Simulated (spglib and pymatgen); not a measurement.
**Cs3Cu2I5: one structure**

Space group Pnma (No. 62); a = 10.2860 Å, b = 11.7638 Å, c = 14.4123 Å, α = 90.00°, β = 90.00°, γ = 90.00°

| atom | site | symmetry | x | y | z |
|---|---|---|---|---|---|
| Cs | 8d | 1 | 0.4472 | 0.0119 | 0.1759 |
| Cs | 4c | .m. | 0.0925 | 0.2500 | 0.9509 |
| Cu | 4c | .m. | 0.2392 | 0.2500 | 0.3738 |
| Cu | 4c | .m. | 0.2136 | 0.2500 | 0.5437 |
| I | 4c | .m. | 0.1605 | 0.2500 | 0.2090 |
| I | 4c | .m. | 0.0342 | 0.7500 | 0.4872 |
| I | 4c | .m. | 0.2043 | 0.7500 | 0.2118 |
| I | 8d | 1 | 0.3076 | 0.0623 | 0.4496 |

Primitive lattice vectors (Å):
```
10.2860   0.0000   0.0000
 0.0000  11.7638   0.0000
 0.0000   0.0000  14.4123
```

Problem. Give the reciprocal lattice vectors (with 2π) and the volume of the Brillouin zone.

Solution. rows in 1/Å:
```
0.6108  0.0000  0.0000
0.0000  0.5341  0.0000
0.0000  0.0000  0.4360
```

Zone volume 0.1422 Å⁻³.

Problem. How many irreducible k-points remain of a Γ-centred 6×4×4 mesh, with time reversal?

Solution. 36 of 96.

Coordinates from mp-23481 of the Materials Project (computed, not measured). Analysis: spglib and pymatgen, 0.01 Å.
